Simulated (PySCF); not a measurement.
Gas-phase reaction: 2 KCl ⇌ 2 K + Cl₂

Energies from PySCF, thermal terms from the rigid-rotor harmonic-oscillator model, ideal gas at 1 bar. The comparison is the NASA 1993 polynomial table, which mixes measured and estimated data. † marks an energy on the PBE0/def2-TZVP geometry and frequencies. MP2 freezes the core. Open shells (unrestricted): K (multiplicity 2); the rest are closed-shell singlets. For K the outer core is correlated in a valence basis, which is rough. MP2 isn't extrapolated to the basis-set limit; its ΔH°(298 K) is 544.8 kJ in def2-SVP and 577.6 kJ in def2-TZVPP. The harmonic model lacks anharmonicity and excited electronic states, which grow with temperature; levels with a mode under 35 cm⁻¹ are left out.

log10 K (1 bar standard state):

```tsv
T (K)	table	BLYP/def2-TZVP†	MP2/def2-SVP†	PBE0/def2-QZVP†	PBE0/def2-SVP†	LDA/def2-TZVP†
500	-60.0	-54.0	-53.5	-57.0	-55.6	-53.8
600	-49.4	-44.4	-44.0	-46.9	-45.8	-44.3
1200	-22.9	-20.4	-20.2	-21.7	-21.1	-20.3
1800	-14.1	-12.4	-12.2	-13.2	-12.8	-12.3
2500	-9.1	-7.8	-7.7	-8.4	-8.2	-7.8
```
Ten kJ in ΔG° is worth 1.04 decades in K at 500 K and 0.21 at 2500 K.
